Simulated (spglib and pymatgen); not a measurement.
**Ba$_{3}$ZrRu$_{2}$O$_{9}$ structure problem**

An unreduced description of a crystal follows.

```yaml
crystal:
  lattice:
    - [0.73552, -2.40113, 5.31706]
    - [-3.71555, 1.32089, 4.36205]
    - [-12.18011, -9.78846, 0.51609]
  atoms:
    - { symbol: Ba, position: [0.95657, 0.77618, 0.24974] }
    - { symbol: Ba, position: [0.28991, 0.26756, 0.09169] }
    - { symbol: Ba, position: [0.95657, 0.27618, 0.74974] }
    - { symbol: Ba, position: [0.62324, 0.78479, 0.90779] }
    - { symbol: Ba, position: [0.62324, 0.10089, 0.59169] }
    - { symbol: Ba, position: [0.28991, 0.95146, 0.40779] }
    - { symbol: O, position: [0.44579, 0.76539, 0.74974] }
    - { symbol: O, position: [0.78620, 0.43897, 0.41658] }
    - { symbol: O, position: [0.12694, 0.76860, 0.91658] }
    - { symbol: O, position: [0.46736, 0.28696, 0.24974] }
    - { symbol: O, position: [0.46736, 0.75461, 0.24974] }
    - { symbol: O, position: [0.93500, 0.28696, 0.24974] }
    - { symbol: O, position: [0.78620, 0.95008, 0.41658] }
    - { symbol: O, position: [0.61583, 0.27971, 0.91658] }
    - { symbol: O, position: [0.29731, 0.43897, 0.41658] }
    - { symbol: O, position: [0.12694, 0.61339, 0.58290] }
    - { symbol: O, position: [0.29731, 0.77265, 0.08290] }
    - { symbol: O, position: [0.12694, 0.27971, 0.91658] }
    - { symbol: O, position: [0.78620, 0.77265, 0.08290] }
    - { symbol: O, position: [0.12694, 0.10228, 0.58290] }
    - { symbol: O, position: [0.61583, 0.61339, 0.58290] }
    - { symbol: O, position: [0.44579, 0.29775, 0.74974] }
    - { symbol: O, position: [0.97814, 0.76539, 0.74974] }
    - { symbol: O, position: [0.78620, 0.28376, 0.08290] }
    - { symbol: Ru, position: [0.62324, 0.52968, 0.16290] }
    - { symbol: Ru, position: [0.62324, 0.35600, 0.33658] }
    - { symbol: Ru, position: [0.28991, 0.69635, 0.66290] }
    - { symbol: Ru, position: [0.28991, 0.52267, 0.83658] }
    - { symbol: Zr, position: [0.95657, 0.52618, 0.49974] }
    - { symbol: Zr, position: [0.95657, 0.02618, 0.99974] }
```

**Question.** Reduce this cell to its standard setting and name the space group.

**Answer.** Hexagonal, point group 6/mmm, Pearson symbol hP30; the primitive cell holds 30 atoms. Sites, in one of the equivalent choices of origin:

Space group P6₃/mmc (No. 194); a = 5.8803 Å, b = 5.8803 Å, c = 14.4865 Å, α = 90.00°, β = 90.00°, γ = 120.00°

```tsv
atom	site	symmetry	x	y	z
Ba	4f	3m.	0.6667	0.3333	0.0919
Ba	2b	-6m2	0.0000	0.0000	0.2500
Zr	2a	-3m.	0.0000	0.0000	0.0000
Ru	4f	3m.	0.3333	0.6667	0.1632
O	12k	.m.	0.1704	0.3407	0.0832
O	6h	mm2	0.0216	0.5108	0.2500
```

The structure is the DFT-relaxed one (GGA, GGA+U or r2SCAN) of Materials Project entry mp-561170. By spglib and pymatgen, symprec 0.01 Å.
